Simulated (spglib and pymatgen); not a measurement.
Given:

```
CELL_PARAMETERS angstrom
     -2.01654     2.01654     6.71838
      2.01654    -2.01654     6.71838
      2.01654     2.01654    -6.71838
ATOMIC_POSITIONS crystal
  Ba 0.35491 0.35491 0.00000
  Ba 0.64509 0.64509 0.00000
  Ir 0.00000 0.00000 0.00000
  O  0.50000 0.00000 0.50000
  O  0.00000 0.50000 0.50000
  O  0.15421 0.15421 0.00000
  O  0.84579 0.84579 0.00000
```

Task: Find the space group, the conventional cell and the occupied Wyckoff positions.

Result: Tetragonal, point group 4/mmm, Pearson symbol tI14; the primitive cell holds 7 atoms. Sites, in one of the equivalent choices of origin:

Space group I4/mmm (No. 139); a = 4.0331 Å, b = 4.0331 Å, c = 13.4368 Å, α = 90.00°, β = 90.00°, γ = 90.00°

```csv
atom,site,symmetry,x,y,z
Ba,4e,4mm,0.0000,0.0000,0.3549
Ir,2a,4/mmm,0.0000,0.0000,0.0000
O,4c,mmm.,0.0000,0.5000,0.0000
O,4e,4mm,0.0000,0.0000,0.1542
```

Coordinates from mp-755117 of the Materials Project (computed, not measured). Analysis: spglib and pymatgen, 0.01 Å.
